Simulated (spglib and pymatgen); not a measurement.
# HoTlTe2 in R-3m

Space group R-3m, hexagonal axes (No. 166); a = b = 4.4323 Å, c = 24.4032 Å, α = β = 90.00°, γ = 120.00°

```tsv
atom	site	symmetry	x	y	z
Ho	3a	-3m	0.0000	0.0000	0.0000
Tl	3b	-3m	0.0000	0.0000	0.5000
Te	6c	3m	0.0000	0.0000	0.2627
```

Task: Describe the stacking of atomic layers parallel to (012) and the surface mesh of an ideal cut.

Result: Surface mesh 4.432 Å × 8.527 Å, angle 90.0°, area 37.80 Å². The stacking repeats (up to a lateral shift) every 3.662 Å. Layers (atoms within 0.1 Å grouped), per mesh:

| layer | height (Å) | atoms | gap to next (Å) |
|---|---|---|---|
| 1 | 0.00 | Te | 0.19 |
| 2 | 0.19 | Te | 1.74 |
| 3 | 1.92 | Tl Ho | 1.74 |

Coordinates from mp-1007663 of the Materials Project (computed, not measured). Worked out with spglib and pymatgen to 0.01 Å.
